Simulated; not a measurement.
Input for the program: R-r2SCAN/def2-TZVPP on C3H7F (SMILES CC(C)F).

Input for the program:
```yaml
crystal:
  periodic: [false, false, false]
  atoms:
    - {symbol: C, position_ang: [1.22963976, 0.15747635, -0.37123156]}
    - {symbol: C, position_ang: [0.07032496, -0.29785003, 0.48783581]}
    - {symbol: C, position_ang: [-1.28353927, 0.16478869, -0.00444342]}
    - {symbol: F, position_ang: [0.06933503, -1.70822863, 0.50928013]}
    - {symbol: H, position_ang: [1.09332569, -0.17591380, -1.40157188]}
    - {symbol: H, position_ang: [1.29822414, 1.24705311, -0.36589009]}
    - {symbol: H, position_ang: [2.16820859, -0.24913900, 0.00583406]}
    - {symbol: H, position_ang: [0.22275249, 0.01239619, 1.52593444]}
    - {symbol: H, position_ang: [-2.07748901, -0.23605561, 0.62594699]}
    - {symbol: H, position_ang: [-1.44956995, -0.16929697, -1.03018766]}
    - {symbol: H, position_ang: [-1.34121244, 1.25476968, 0.01849319]}
basis:
  gaussian:
    orbitals: def2-TZVPP
hamiltonian:
  xc: {name: r2SCAN}
scf: {lower_state_search: off}
```

It printed:

```
WARN dft: RAYON_NUM_THREADS=1 ignored (pool sized by the plan → 1); use --threads N
Functional definition: r2SCAN
these checks for a lower state are left out or cut short: stability, starts, cluster_reference, orbital_swaps, neighbouring_geometries, increment
integrals: 0.11 GiB planned
1109 factors; their error is unknown
mean field: 0.99 GiB planned
mean field evaluation 1: about -5931.4925 eV, gradient 6.7e1 eV
mean field evaluation 2: about -5925.7005 eV, gradient 7.9e1 eV
mean field evaluation 4: about -5941.6655 eV, gradient 5.2e0 eV
mean field evaluation 8: about -5941.6741 eV, gradient 7.1e-1 eV
mean field evaluation 16: about -5941.6748 eV, gradient 1.1e-5 eV
mean field -5941.67475113 eV, -218.3525196923 hartree, gradient 4.9e-6 eV, S^2 0.000000; 0 other end points of the search recorded, 0 dependent functions left out
reference -5941.67476212 eV, -218.3525200959 hartree; 17, 17 occupied and 205, 205 virtual orbitals, 1109 factors
Total energy: -5941.67476212 eV, -218.3525200959 hartree
Checks for a lower state left out: stability, starts, cluster_reference, orbital_swaps, neighbouring_geometries, increment
```

The run converged.

Cost: roughly 2.9 core-seconds.
